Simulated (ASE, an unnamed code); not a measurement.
# Electronic structure of rock-salt TiC, an end member of the NbC–TiC series (64 atoms)

Wanted: forces, charges and levels of rock-salt TiC, an end member of the NbC–TiC series (64 atoms).

Main program and level: unnamed code; Kohn-Sham DFT, r2SCAN, PAW (set soft_2), plane waves.

## Step 1: Starting point

The cell holds 64 atoms: 32 Ti and 32 C. Its edges and angles: a = 8.656 Å, b = 8.656 Å, c = 8.656 Å, α = 90.0°, β = 90.0°, γ = 90.0°. It derives from TiC. Rock-salt NbC, 2 x 2 x 2 conventional cells, 32 of 32 Nb sites given to Ti at random (x = 1.000), lattice by Vegard's rule (a = 4.328 Å); not relaxed, displaced by a Gaussian of 0.02 Å.

## Step 2: Plane-wave single point

The electrons are solved once, with the atoms held.

input.yaml reads:

```yaml
crystal:
  lattice:
    - [8.656, 0.0, 0.0]
    - [0.0, 8.656, 0.0]
    - [0.0, 0.0, 8.656]
  atoms:
    - { symbol: Ti, position: [0.00203, 0.99923, 0.00138] }
    - { symbol: C, position: [0.25235, 0.0029, 0.99898] }
    - { symbol: Ti, position: [0.99947, 0.25155, 0.25092] }
    - { symbol: C, position: [0.25252, 0.25117, 0.25308] }
    - { symbol: Ti, position: [0.24841, 0.00368, 0.24895] }
    - { symbol: C, position: [0.00272, 0.00282, 0.2467] }
    - { symbol: Ti, position: [0.24725, 0.25418, 0.99799] }
    - { symbol: C, position: [0.0002, 0.25354, 0.9986] }
    - { symbol: Ti, position: [0.99904, 0.99993, 0.49985] }
    - { symbol: C, position: [0.25248, 0.00222, 0.49767] }
    - { symbol: Ti, position: [0.99943, 0.25388, 0.75145] }
    - { symbol: C, position: [0.25126, 0.25207, 0.75193] }
    - { symbol: Ti, position: [0.25193, 0.99703, 0.75045] }
    - { symbol: C, position: [0.99954, 0.00452, 0.74918] }
    - { symbol: Ti, position: [0.25134, 0.25078, 0.49701] }
    - { symbol: C, position: [0.99952, 0.24391, 0.49991] }
    - { symbol: Ti, position: [0.00315, 0.50025, 0.99626] }
    - { symbol: C, position: [0.25135, 0.49899, 0.99659] }
    - { symbol: Ti, position: [0.99513, 0.75296, 0.24902] }
    - { symbol: C, position: [0.24916, 0.7492, 0.25145] }
    - { symbol: Ti, position: [0.25233, 0.50185, 0.24898] }
    - { symbol: C, position: [0.00191, 0.50395, 0.25172] }
    - { symbol: Ti, position: [0.2509, 0.75175, 0.99919] }
    - { symbol: C, position: [0.00205, 0.74945, 0.99927] }
    - { symbol: Ti, position: [0.00425, 0.49868, 0.50005] }
    - { symbol: C, position: [0.24561, 0.49907, 0.49897] }
    - { symbol: Ti, position: [0.00401, 0.75323, 0.74725] }
    - { symbol: C, position: [0.24859, 0.75022, 0.74826] }
    - { symbol: Ti, position: [0.24828, 0.5005, 0.74826] }
    - { symbol: C, position: [0.00472, 0.50146, 0.74432] }
    - { symbol: Ti, position: [0.25009, 0.75054, 0.50084] }
    - { symbol: C, position: [0.99627, 0.75159, 0.50042] }
    - { symbol: Ti, position: [0.50325, 0.99714, 0.9997] }
    - { symbol: C, position: [0.75082, 0.99698, 0.99738] }
    - { symbol: Ti, position: [0.50094, 0.24529, 0.24959] }
    - { symbol: C, position: [0.74705, 0.24809, 0.25008] }
    - { symbol: Ti, position: [0.74708, 0.00109, 0.24904] }
    - { symbol: C, position: [0.49747, 0.003, 0.24777] }
    - { symbol: Ti, position: [0.75161, 0.24956, 0.99907] }
    - { symbol: C, position: [0.49921, 0.24504, 0.00163] }
    - { symbol: Ti, position: [0.49969, 0.00139, 0.49716] }
    - { symbol: C, position: [0.7489, 0.00276, 0.50029] }
    - { symbol: Ti, position: [0.49853, 0.25025, 0.74977] }
    - { symbol: C, position: [0.74442, 0.25149, 0.75068] }
    - { symbol: Ti, position: [0.75163, 0.00071, 0.74792] }
    - { symbol: C, position: [0.50093, 0.99724, 0.75157] }
    - { symbol: Ti, position: [0.74942, 0.24694, 0.50074] }
    - { symbol: C, position: [0.49981, 0.25291, 0.49829] }
    - { symbol: Ti, position: [0.50262, 0.50027, 0.00283] }
    - { symbol: C, position: [0.74794, 0.50171, 0.00038] }
    - { symbol: Ti, position: [0.50015, 0.74804, 0.25021] }
    - { symbol: C, position: [0.7504, 0.75167, 0.25302] }
    - { symbol: Ti, position: [0.75198, 0.49917, 0.25098] }
    - { symbol: C, position: [0.50401, 0.49538, 0.24798] }
    - { symbol: Ti, position: [0.75158, 0.74899, 0.00256] }
    - { symbol: C, position: [0.49741, 0.74633, 0.00225] }
    - { symbol: Ti, position: [0.4988, 0.50006, 0.49942] }
    - { symbol: C, position: [0.74933, 0.50039, 0.50429] }
    - { symbol: Ti, position: [0.49663, 0.74874, 0.75089] }
    - { symbol: C, position: [0.75353, 0.74982, 0.75159] }
    - { symbol: Ti, position: [0.751, 0.49881, 0.75095] }
    - { symbol: C, position: [0.5007, 0.50039, 0.74898] }
    - { symbol: Ti, position: [0.74997, 0.75811, 0.49974] }
    - { symbol: C, position: [0.50023, 0.74923, 0.50387] }
kpoints:
  mp_grid: { grid: [2, 2, 2] }
hamiltonian:
  xc: r2scan
scf:
  occupations: { method: gaussian, width: 0.025 }
output:
  forces: true
  stress: true
  populations: true
  dos:
    method: { smearing: { sigma: 0.08 } }
    de: 0.1
    projected: { site_lists: { C: [C], Ti: [Ti] } }
  eigenvalues: true
  write_density: true
  write_potential: true
  volumetric_format: npy
```

Started as:

```sh
$ dft run input.yaml --threads 8 --pin off --max-ram 15872MiB --backend cpu --events-out ev --progress --plain --runs-dir out
```

Numbers of over 12 decimals in the logs are rounded to 6 here.

What it wrote:

```text
Engine: dft, aarch64-unknown-linux-gnu
Pseudopotentials: kind: paw
Pseudopotential: Ti, paw, valence charge 12, recommended cutoff 500 eV (meta_gga), Ti.paw
Pseudopotential: C, paw, valence charge 4, recommended cutoff 500 eV (meta_gga), C.paw
Functional definition: r2SCAN
  parameter k0 = 0.174
  parameter k1 = 0.065
  parameter a1 = 4.9479
  exchange = r2scan_x(k0 = k0, k1 = k1, a1 = a1)
  correlation = r2scan_c
Crystal: 64 atoms, lattice volume = 648.562 Å³
Basis set: ecut = 500 eV, 16519 PW (Γ), exchange–correlation on 256×256×256 points (64 copies of the dense FFT grid, shifted against one another)
Bands: 320, of which v1, the nominal top of the filled ones, is band 256 counted from 1 (255 counted from 0)
Symmetry: 1 space group operations
Space group: P1 (ITA 1), of the structure as read, at distance tolerance 8.7e-5 Å
k-points: 8
Non-local potential: Ti, projectors of the file, l = 0: 3, l = 1: 2, l = 2: 3, l = 3: 1
Non-local potential: C, projectors of the file, l = 0: 2, l = 1: 2, l = 2: 1
PAW form: soft (Blöchl's): semilocal exchange-correlation on the pseudo side does not see the compensation charge
PAW frozen core: Ti, regenerated for the run's functional (the file was generated under x = pbe(κ = 0.804, μ = 0.219515), c = pbe(β = 0.066725))
PAW frozen core: C, regenerated for the run's functional (the file was generated under x = pbe(κ = 0.804, μ = 0.219515), c = pbe(β = 0.066725))
PAW one-centre angular grid: Ti, 590 points (default); XC on 160 Gauss nodes
PAW one-centre angular grid: C, 302 points (default); XC on 239 of its mesh's 2573 points in the sphere
Initial density: superposition of atomic densities (neutral atoms: chi_scale 0, normalization atom), corrected by the library's trained network
Initial wavefunctions: pseudopotential atomic-orbital guess
Functional: x = r2scan, c = r2scan; τ floored in thin density (d = 2e-4 eV/Å³)
SCF iter   1: F=—  HF=-88254.848708 eV  |F-HF|=—  |Δ(HF+E_count)|=         —  Δρ=1.89e-2  dr2=2.52e0  dr2_τ=4.45e0  ethr=1.77e-3  ⟨swp⟩=4.1  Hψ=8931  notcnv=0  defer=115
preconditioner: auto → Resta (q_TF=auto, 2.623 Å⁻¹)  ε∞=10.8  [insulator: Δε(μ)=0.185 eV  Ē_g=7.441 eV  σ=0.025 eV  W_gap=1.00  n_scr=202 (ndim 8)  ℏωp=23.3 eV  f_vac=0.000  D(μ)=0.00/eV (n_scr^D=0)  ε∞_Penn≈10.8]
SCF iter   2: F=—  HF=-88256.417076 eV  |F-HF|=—  |Δ(HF+E_count)|=    1.57e0  Δρ=6.23e-3  dr2=9.33e-2  dr2_τ=6.41e-2  ethr=4.93e-4  ⟨swp⟩=3.4  Hψ=5084  notcnv=0  defer=426
SCF iter   3: F=—  HF=-88256.461007 eV  |F-HF|=—  |Δ(HF+E_count)|=   4.39e-2  Δρ=3.76e-3  dr2=3.69e-2  dr2_τ=2.97e-3  ethr=1.82e-5  ⟨swp⟩=2.0  Hψ=2214  notcnv=0  defer=426
SCF iter   4: F=—  HF=-88256.488904 eV  |F-HF|=—  |Δ(HF+E_count)|=   2.79e-2  Δρ=5.87e-4  dr2=3.09e-3  dr2_τ=1.97e-4  ethr=7.22e-6  ⟨swp⟩=2.0  Hψ=3052  notcnv=0  defer=426
SCF iter   5: F=—  HF=-88256.489245 eV  |F-HF|=—  |Δ(HF+E_count)|=   3.41e-4  Δρ=2.67e-4  dr2=5.56e-4  dr2_τ=3.70e-5  ethr=6.04e-7  ⟨swp⟩=2.0  Hψ=3699  notcnv=0  defer=426
SCF iter   6: F=—  HF=-88256.489496 eV  |F-HF|=—  |Δ(HF+E_count)|=   2.51e-4  Δρ=7.35e-5  dr2=3.34e-5  dr2_τ=2.26e-6  ethr=1.09e-7  ⟨swp⟩=2.0  Hψ=3158  notcnv=0  defer=426
SCF iter   7: F=—  HF=-88256.490402 eV  |F-HF|=—  |Δ(HF+E_count)|=   9.06e-4  Δρ=3.72e-5  dr2=1.21e-5  dr2_τ=7.25e-7  ethr=6.52e-9  ⟨swp⟩=2.0  Hψ=4360  notcnv=0  defer=426
SCF iter   8: F=—  HF=-88256.490406 eV  |F-HF|=—  |Δ(HF+E_count)|=   4.33e-6  Δρ=1.37e-5  dr2=1.57e-6  dr2_τ=8.36e-8  ethr=2.36e-9  ⟨swp⟩=2.0  Hψ=3162  notcnv=0  defer=426
SCF iter   9: F=—  HF=-88256.490408 eV  |F-HF|=—  |Δ(HF+E_count)|=   1.40e-6  Δρ=4.58e-6  dr2=2.01e-7  dr2_τ=1.74e-8  ethr=3.06e-10  ⟨swp⟩=2.0  Hψ=3160  notcnv=0  defer=426
SCF iter  10: F=-88256.490408 eV  HF=-88256.490408 eV  |F-HF|=1.80e-9  |Δ(HF+E_count)|=   1.22e-7  Δρ=1.77e-6  dr2=2.01e-8  dr2_τ=1.53e-9  ethr=1.95e-11  ⟨swp⟩=15.0  Hψ=16324  notcnv=0
SCF 1 converged in 10 iterations: F = -88256.490408 eV  dr2 = 2.01e-8
  greatest PAW one-centre occupation: 1.001 electrons in one spin orbital (limit 2), on the Ti atom at site 34 (counted from 0), in its partial waves of l = 1
SCF converged after 10 iterations
Free energy (F): -88256.490408 eV
Harris-Foulkes:  -88256.490408 eV  (|F-HF|=1.80e-9)
Internal energy: -88256.490328 eV  (E = F + TS)
E sigma→0 (E₀):  -88256.490368 eV
Entropy (-TS):   -0.000080 eV (-0.001 meV/atom)
Fermi energy:    14.721437 eV
--- Per-component energies (eV) ---
  E_band       = -4015.065764
  E_kinetic    = 11615.261197
  E_local      = -24696.549524  (includes V_loc(G=0)·N_el)
  E_nonlocal   = 985.547508
  E_hartree    = 10004.595975
  E_xc         = -4556.845985
  E_vxc        = -6427.874870  (∫ρ·V_xc dr)
  E_paw        = -36992.122533  (= ΣΔE_a)
  E_vpaw       = -5900.164858  (= ΣTr[D̂ρ^β])
  E_aug_tail   = 0.003187  (compensation charges beyond the density's cutoff)
  E_vtau       = 399.535031  (kinetic-family band-sum trace: ∫τ·v_τ [+ j·A + Jᵃ·Aᵃ] dr)
  E_ewald      = -44607.476763
  E_core_change = -8.903388  (= ΣΔE_core)
  E_smearing   = -0.000080  (= −TS)
  E_closure    = 0.000000  (closes the sum)
  Σ components = -88256.490408   (vs F -88256.490408, Δ=0.00e0)
--- Forces (eV/Å), atoms counted from 1 ---
  atom   1  Ti    -0.12929950     0.30486395    -0.40015899
  atom   2  C     -0.33985929    -0.36100588     0.03730527
  atom   3  Ti     0.05364506    -0.05930782    -0.11666550
  atom   4  C     -0.46106199     0.02268674    -0.54688626
  atom   5  Ti     0.23836907    -0.46875391     0.04497233
  atom   6  C     -0.48623141    -0.10484067     0.31647849
  atom   7  Ti     0.70412680    -0.51623373     0.18948593
  atom   8  C     -0.06948961    -0.27161539     0.16191643
  atom   9  Ti     0.40399338     0.29512889    -0.00166307
  atom  10  C     -0.31243314    -0.27142684     0.23951046
  atom  11  Ti     0.16657993    -0.67748783    -0.41772245
  atom  12  C     -0.22316274    -0.25734289    -0.30464776
  atom  13  Ti    -0.14274246     0.85258476    -0.11508976
  atom  14  C      0.29586830    -0.39017357     0.04566899
[...]
atom  63  Ti    -0.09756740    -1.28325323     0.42259472
  atom  64  C     -0.17279902     0.21748587    -0.56180140
  max |Σ_I F_I| component: 8.10e-5 eV/Å
--- Stress (GPa, compression-positive) ---
        0.265124      -0.011838       0.004805
       -0.011838       0.231604      -0.002649
        0.004805      -0.002649       0.189585
  P = ⅓ Tr σ = 0.2288 GPa (2.288 kbar)
--- Band table (eV; the first three rows and the last of 8) ---
  k-point 0: bands = ["-44.2378", "-44.2114", "-44.1979", "-44.1958", [... 304 levels ...], "17.9224", "17.9242", "17.9290", "18.0827", "18.0864", "18.0943", "18.1001", "18.1011", "18.1062", "18.1124", "18.1180", "18.1219"]
[...]
--- Löwdin populations: 64 sites ---
  site symbol       q [e]
     0     Ti     11.0985
     1      C      4.8485
     2     Ti     11.0954
[...]
63      C      4.8537
  spilling = 0.003194 (of n_electrons = 512.000000)
```

Run time: 65 s. Hardware: 8 threads of Arm Neoverse V2, shared host; peak memory 10 GiB; 8.4 min of CPU time.

The column dr2 measures how far the density is from self-consistency, as an energy; F and HF (Harris–Foulkes) agree once it is small.

Numbers from this run:

```yaml
free_energy: -88256.4904 eV
free_energy_per_atom: -1379.0077 eV/atom
scf_cycles: 10
pressure: 0.2288 GPa
r_m_s_force_component: 0.3602 eV/Å
longest_force: 1.355 eV/Å
fermi_energy: 14.72 eV
spacing_of_highest_filled_and_lowest_empty_level: 0.1075 eV
spilling_of_the_projection: 0.003194
```

Length of the force by element:

```csv
element,coordination,atoms,mean length of the force (eV/Å),spread,least,most
C,all,32,0.544,0.181,0.138,0.844
Ti,all,32,0.624,0.245,0.141,1.35
```

Löwdin charges by element (they lack the spilled electrons, 0.026 e an atom on average):

```csv
element,coordination,atoms,mean charge (e),spread,least,most
C,all,32,-0.850,0.0037,-0.857,-0.841
Ti,all,32,0.901,0.003,0.891,0.906
```

Density of states as counts of states in windows of 1 eV (from the Fermi level), total and the larger projections:

```csv
from (eV),to (eV),total,Ti d,C p,C s,Ti s
-14,-13,0.2,0.0,0.0,0.1,0.2
-13,-12,4.5,0.0,0.1,1.8,2.5
-12,-11,9.9,0.6,0.3,5.1,3.6
-11,-10,41.9,8.5,0.7,28.1,3.8
-10,-9,7.4,1.1,0.0,5.9,0.1
-9,-7,0.0,0.0,0.0,0.0,0.0
-7,-6,0.8,0.2,0.4,0.0,0.2
-6,-5,10.0,3.1,5.1,0.3,1.4
-5,-4,30.1,8.6,17.3,0.7,3.0
-4,-3,37.7,12.2,22.9,0.5,0.8
-3,-2,60.5,28.6,30.1,0.5,0.3
-2,-1,42.7,20.2,21.1,0.5,0.3
-1,0,10.2,3.9,6.1,0.0,0.0
0,1,5.2,3.7,1.5,0.0,0.0
1,2,37.3,28.5,7.7,0.4,0.2
```

The curve was stored every 0.100 eV, coarse against its broadening of 0.08 eV, so these counts are rough.

The stored curve holds about 256 of the 512 electrons; the rest, give or take the few that broadening carries across the Fermi level, lie in deeper levels below its range.

The levels nearest the highest filled one (over half full), pooled over k-points and spins:

```csv
level less the highest filled one (eV),occupation
-0.0216,2
-0.0177,2
-0.0175,2
-0.0131,2
-0.0078,2.00
0,2.00
0.107,0.001
0.108,0.001
0.109,0.001
0.111,0.001
0.113,0
0.115,0
```

Valence density in the ac plane at fractional y = 0.001, with atoms of Ti and C within 0.2 Å of it. It is the smooth field of the valence electrons, not physical close to the nuclei.

Ten even steps from '0' (0.21 × 1e0 e/Å³) to '9' (9.67 × 1e0 e/Å³), each cell a mean:
```
840001110016851001110016
210000000002310000000001
000000000000000000000000
000000100000000000100000
100014630001100014520001
110028961001110028961001
110016841001110026851001
000002210000000002310000
000000000000000000000000
100000000000100000000000
520001100014520001100014
951001110028951001110038
840001110027840001110027
210000000002310000000002
000000000000000000000000
000000100000000000100000
100014520001100014520001
110038951001110038951001
110027840001110027840001
000002310000000002210000
000000000000000000000000
100000000000100000000000
630001100014630001100014
961001110028961001110028
```
Columns run along a (8.7 Å), rows up along c (8.7 Å). Atoms in or near the plane, at fractional coordinates: Ti at (0.00, 0.00), C at (0.25, 0.00), Ti at (0.25, 0.25), C at (0.00, 0.25), Ti at (0.00, 0.50), C at (0.25, 0.50), Ti at (0.25, 0.75), C at (0.00, 0.75), Ti at (0.50, 0.00), C at (0.75, 0.00), Ti at (0.75, 0.25), C at (0.50, 0.25), Ti at (0.50, 0.50), C at (0.75, 0.50) and more.

Electrostatic potential energy in the ac plane at fractional y = 0.001, with atoms of Ti and C within 0.2 Å of it. With pseudopotentials it is smooth inside the atoms' cores, unlike the true potential.

Ten even steps from '0' (-53 eV) to '9' (15 eV), each cell a mean:
```
447982159864447982159864
568998789976568997689976
899999999998889999999998
899987679999899987779999
479964457985369965457985
048854446971038854446971
159864447983159864447972
789976568998789975568997
999998899999999998889999
679999899987789999899987
457995479965457985379964
446971038854446971048854
447982148854447972159854
568997689975568998789975
899999999998889999999998
899987779999899987789999
479964458985479864458996
038854447971048854447971
048854447972159854457982
689975568997789975568997
999998899999999998899999
679999899987679999899987
457995479965457995479964
446971038854446971038854
```
Columns run along a (8.7 Å; values clipped at the 3rd and 97th percentile), rows up along c (8.7 Å). Atoms in or near the plane, at fractional coordinates: Ti at (0.00, 0.00), C at (0.25, 0.00), Ti at (0.25, 0.25), C at (0.00, 0.25), Ti at (0.00, 0.50), C at (0.25, 0.50), Ti at (0.25, 0.75), C at (0.00, 0.75), Ti at (0.50, 0.00), C at (0.75, 0.00), Ti at (0.75, 0.25), C at (0.50, 0.25), Ti at (0.50, 0.50), C at (0.75, 0.50) and more.

Mean Löwdin charges: C -0.85, Ti +0.90 e (they miss 0.32 % of the electrons, so they add up to more than the cell's charge).

## Step 3: Structure statistics

These statistics describe the geometry on which the runs were made.

Density 4.91 g/cm³, 10.13 Å³ an atom.

g(r), total and by pair (bins of 0.1 Å):

```csv
r (Å),total,C-C,C-Ti,Ti-Ti
1.95,0.00,0.00,0.00,0.00
2.05,0.12,0.00,0.23,0.00
2.15,9.35,0.00,18.70,0.00
2.25,0.86,0.00,1.73,0.00
2.35,0.00,0.00,0.00,0.00
2.45,0.00,0.00,0.00,0.00
2.55,0.00,0.00,0.00,0.00
2.65,0.00,0.00,0.00,0.00
2.75,0.00,0.00,0.00,0.00
2.85,0.00,0.00,0.00,0.00
2.95,0.14,0.46,0.00,0.11
3.05,9.37,18.60,0.00,18.90
3.15,0.83,1.65,0.00,1.65
3.25,0.00,0.00,0.00,0.00
3.35,0.00,0.00,0.00,0.00
3.45,0.00,0.00,0.00,0.00
3.55,0.00,0.00,0.00,0.00
3.65,0.17,0.00,0.34,0.00
3.75,4.25,0.00,8.50,0.00
3.85,0.17,0.00,0.34,0.00
3.95,0.00,0.00,0.00,0.00
4.05,0.00,0.00,0.00,0.00
4.15,0.00,0.00,0.00,0.00
4.25,0.40,1.16,0.00,0.44
4.35,2.17,4.01,0.00,4.67
4.45,0.01,0.00,0.00,0.05
4.55,0.00,0.00,0.00,0.00
4.65,0.00,0.00,0.00,0.00
4.75,0.73,0.00,1.46,0.00
4.85,7.40,0.00,14.80,0.00
4.95,0.14,0.00,0.27,0.00
5.05,0.00,0.00,0.00,0.00
5.15,0.00,0.00,0.00,0.00
5.25,3.30,6.35,0.00,6.85
5.35,3.59,7.42,0.00,6.93
5.45,0.00,0.00,0.00,0.00
5.55,0.00,0.00,0.00,0.00
5.65,0.00,0.00,0.00,0.00
5.75,0.00,0.00,0.00,0.00
5.85,0.00,0.00,0.00,0.00
5.95,0.00,0.00,0.00,0.00
6.05,0.57,1.28,0.00,1.01
6.15,2.00,3.88,0.00,4.13
6.25,0.01,0.00,0.00,0.03
```

Bonds by pair of elements; cutoffs follow the first minimum of g(r), held within bounds set by covalent radii, and pairs that aren't listed don't count as bonded:

```csv
pair A-B,cutoff (Å),bonds,mean length (Å),spread (Å),shortest (Å),B about A,A about B
C-Ti,2.76,192,2.16,0.025,2.09,6,6
```

How many atoms have how many bonded neighbours:

```csv
element,mean,6
C,6,32
Ti,6,32
```

Bond angles (no mean is given where the spread exceeds 20°):

```csv
angle,count,mean (°),spread (°)
C-Ti-C,480,-,-
Ti-C-Ti,480,-,-
```

For some of the pairs, g(r) has its first main peak near 3.06 Å (C-C), 2.16 Å (C-Ti) and 3.06 Å (Ti-Ti). Counting bonds as in the table, all C atoms have 6 and all Ti atoms have 6 bonded neighbours.

The surroundings of Ti63, which bears the longest force, nearest first, numbered as they follow in the input and with coordinates relative to it.

```csv
atom,x,y,z,distance (Å),bonds,Löwdin charge (e),Fx,Fy,Fz (eV/Å)
Ti63,0.00,0.00,0.00,0.00,6,0.90,-0.10,-1.28,0.42
C42,-0.01,2.12,0.00,2.12,6,-0.85,0.01,-0.20,-0.17
C32,2.13,-0.06,0.01,2.13,6,-0.85,0.55,0.02,-0.16
C52,0.00,-0.06,-2.14,2.14,6,-0.86,-0.18,-0.09,-0.31
C64,-2.16,-0.08,0.04,2.16,6,-0.85,-0.17,0.22,-0.56
C60,0.03,-0.07,2.18,2.18,6,-0.84,-0.33,0.14,-0.13
C58,-0.01,-2.23,0.04,2.23,6,-0.84,0.08,-0.03,-0.56
Ti45,0.01,2.10,2.15,3.00,6,0.90,-0.31,-0.22,0.58
Ti9,2.16,2.09,0.00,3.00,6,0.90,0.40,0.30,0.00
Ti41,-2.17,2.11,-0.02,3.02,6,0.90,-0.21,-0.16,0.54
```

The column of bonds counts only the pairs C-Ti within 2.76 Å; other neighbours, such as metal atoms beside each other in a compound, aren't counted, and periodic images can show an atom twice.

## Step 4: Results

```
free energy per atom                             : -1379.0077 eV/atom
density                                          : 4.906 g/cm³
pressure                                         : 0.2288 GPa
r.m.s. force component                           : 0.3602 eV/Å
spacing of highest filled and lowest empty level : 0.1075 eV
wall time of the 1 DFT run                       : 65 s
```

What this shows: The highest filled and lowest empty levels lie only 0.11 eV apart (on the run's k-points), which on so few k-points needn't be a gap. Counting bonds as in the table, all C atoms have 6 and all Ti atoms have 6 bonded neighbours.

Caveats: The geometry was built by rule, was displaced at random and isn't relaxed at this level: its force components are 0.36 eV/Å r.m.s.

[Logs are printed without paths, hosts, clocks, repeated set-up lines and the standing remarks that a program may print on its own settings, such as how far it seeks lower states.]

[Hosts, paths, dates, database ids (printed as entryN), source tags and the programs' standing remarks are cut or masked in the printed files.]
